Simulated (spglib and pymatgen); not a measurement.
# BaTm2CoO5: one structure

This cell was written in a non-standard basis with a shifted origin.

```xyz
36
Lattice="-12.2288 0.0000 7.0474 12.2288 5.6986 7.0474 -12.2288 0.0000 0.0000" Properties=species:S:1:pos:R:3 pbc="T T T"
Ba    -3.0857     4.6814    11.9999
Ba    -5.5466     1.8321     6.0689
Ba     3.0287     4.6814     9.5925
Ba   -11.6610     1.8321     8.4762
Co    -6.1793     4.6814    11.2029
Co    -0.0649     4.6814    10.3896
Co    -8.5674     1.8321     7.6792
Co   -14.6818     1.8321     6.8659
O     -5.1208     3.2669    10.1923
O    -13.1772     0.4053     6.4789
O     -7.0629     0.4053     1.0188
O      6.6492     4.6814     6.0683
O     -9.6259     3.2466     6.6686
O    -13.7982     0.4096     2.9552
O     -5.1208     0.3973     3.1449
O    -13.7982     3.2547    10.0026
O     -3.5115     0.4176     0.8291
O     -0.9485     3.2589     6.4789
O     -3.5115     3.2466     7.8765
O    -11.2352     0.3973     4.3528
O     -7.6838     0.4096     4.5425
O      3.0617     1.8321     2.5446
O      0.5348     4.6814     8.4768
O     -3.0527     1.8321     4.9531
O      0.9936     3.2669     4.3528
O      4.5449     3.2547     4.5425
O    -21.8547     0.4176     6.6686
O     -7.0629     3.2589     8.0661
Tm    -5.2267     4.6814     8.3425
Tm    -9.5200     1.8321     4.8189
Tm     0.8877     4.6814     6.2025
Tm     4.3476     4.6814     6.3531
Tm    -0.7511     1.8321     4.6683
Tm    -3.4056     1.8321     2.6789
Tm    -1.7668     4.6814     8.1920
Tm    -6.8655     1.8321     2.8294
```

Question: Find the space group, the conventional cell and the occupied Wyckoff positions.

Answer: Orthorhombic, point group mmm, Pearson symbol oP36; the primitive cell holds 36 atoms. Sites, in one of the equivalent choices of origin:

Space group Pnma (No. 62); a = 12.2288 Å, b = 5.6986 Å, c = 7.0474 Å, α = β = γ = 90.00°

| atom | site | symmetry | x | y | z |
|---|---|---|---|---|---|
| Ba | 4c | .m. | 0.1006 | 0.7500 | 0.0792 |
| Tm | 4c | .m. | 0.2915 | 0.2500 | 0.1195 |
| Tm | 4c | .m. | 0.0745 | 0.2500 | 0.4018 |
| Co | 4c | .m. | 0.1524 | 0.2500 | 0.8077 |
| O | 8d | 1 | 0.0658 | 0.0018 | 0.6643 |
| O | 8d | 1 | 0.2246 | 0.0004 | 0.3626 |
| O | 4c | .m. | 0.1033 | 0.2500 | 0.0791 |

Structure: Materials Project mp-505193, relaxed with DFT. Analysis: spglib and pymatgen, 0.01 Å.
